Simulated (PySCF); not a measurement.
Gas-phase reaction: 3 H₃SiOH + C₃H₇ (i-propyl) ⇌ CH₃Si(OH)₃ + 2 H₂CSiH₂ + 5 H

Computed with PySCF and rigid-rotor harmonic-oscillator thermochemistry at 1 bar. † marks an energy on the PBE0/def2-TZVP geometry and frequencies; other levels use their own. MP2 freezes the core. 6-31G* has spherical d functions here. Open shells (unrestricted): C₃H₇ (i-propyl) (multiplicity 2), H (multiplicity 2); the rest are closed-shell singlets. B3LYP is the form with VWN-RPA correlation. No R ln 2 is added for the mirror-image form of CH₃Si(OH)₃. H₃SiOH, CH₃Si(OH)₃, H₂CSiH₂: computed as isolated molecules; such fragments, hydroxides, amides, oligomers or adducts are transient or little studied in the gas. MP2 isn't extrapolated to the basis-set limit; its ΔH°(298 K) is 1105.4 kJ in def2-SVP and 1118.0 kJ in def2-TZVPP. The harmonic model lacks anharmonicity and excited electronic states, which grow with temperature; levels with a mode under 35 cm⁻¹ are left out. Internal rotation in H₃SiOH, C₃H₇ (i-propyl), CH₃Si(OH)₃ is treated as a harmonic vibration of one conformer, which makes the entropy rough.

ΔH° and ΔS° at 298 K: B3LYP/6-31G* 1218 kJ, 358 J/K; B3LYP/def2-TZVP† 1210 kJ, 349 J/K; MP2/def2-TZVPP† 1118 kJ, 349 J/K; PBE/def2-SVP 1142 kJ, 362 J/K; PBE/def2-TZVP† 1133 kJ, 349 J/K.

### Question
With the heat capacities included, give log10 K (1 bar) at 500, 1000, 1600, 1800, 2500 K from B3LYP/6-31G*, B3LYP/def2-TZVP†, MP2/def2-TZVPP†, PBE/def2-SVP, PBE/def2-TZVP†.

### Answer
```json
[
 {"T (K)": "500", "B3LYP/6-31G*": "-108.1", "B3LYP/def2-TZVP†": "-107.7", "MP2/def2-TZVPP†": "-98.0", "PBE/def2-SVP": "-99.9", "PBE/def2-TZVP†": "-99.6"},
 {"T (K)": "1000", "B3LYP/6-31G*": "-42.9", "B3LYP/def2-TZVP†": "-43.0", "MP2/def2-TZVPP†": "-38.2", "PBE/def2-SVP": "-38.8", "PBE/def2-TZVP†": "-38.9"},
 {"T (K)": "1600", "B3LYP/6-31G*": "-18.1", "B3LYP/def2-TZVP†": "-18.3", "MP2/def2-TZVPP†": "-15.3", "PBE/def2-SVP": "-15.4", "PBE/def2-TZVP†": "-15.8"},
 {"T (K)": "1800", "B3LYP/6-31G*": "-13.4", "B3LYP/def2-TZVP†": "-13.7", "MP2/def2-TZVPP†": "-11.1", "PBE/def2-SVP": "-11.1", "PBE/def2-TZVP†": "-11.5"},
 {"T (K)": "2500", "B3LYP/6-31G*": "-3.1", "B3LYP/def2-TZVP†": "-3.4", "MP2/def2-TZVPP†": "-1.5", "PBE/def2-SVP": "-1.4", "PBE/def2-TZVP†": "-1.8"}
]
```
